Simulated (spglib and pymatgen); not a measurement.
DyCu4Ag: one structure

```
CELL_PARAMETERS angstrom
      0.00000     3.53754     3.53754
      3.53754     0.00000     3.53754
      3.53754     3.53754     0.00000
ATOMIC_POSITIONS crystal
  Dy 0.00000 0.00000 0.00000
  Cu 0.62401 0.12797 0.62401
  Cu 0.62401 0.62401 0.12797
  Cu 0.62401 0.62401 0.62401
  Cu 0.12797 0.62401 0.62401
  Ag 0.25000 0.25000 0.25000
```

### Question
Compute the reciprocal basis b1, b2, b3 (a_i·b_j = 2π δ_ij).

### Answer
rows in 1/Å:
```
-0.8881   0.8881   0.8881
 0.8881  -0.8881   0.8881
 0.8881   0.8881  -0.8881
```

Zone volume 2.802 Å⁻³.

### Question
Reduce the Γ-centred 11×11×11 Monkhorst–Pack mesh by symmetry and time reversal: how many points are left?

### Answer
56 of 1331.

### Question
Give a standard band path and its points in this reciprocal basis.

### Answer
Several could match; the one computed here: the path of Hinuma et al. (seekpath, lattice type cF2): Γ–X, X–U, K–Γ, Γ–L, L–W, W–X.

```
point      k1      k2      k3
-----  ------  ------  ------
Γ      0.0000  0.0000  0.0000
X      0.5000  0.0000  0.5000
U      0.6250  0.2500  0.6250
K      0.3750  0.3750  0.7500
L      0.5000  0.5000  0.5000
W      0.5000  0.2500  0.7500
```

Structure: Materials Project mp-1072033, relaxed with DFT. Worked out with spglib and pymatgen to 0.01 Å.
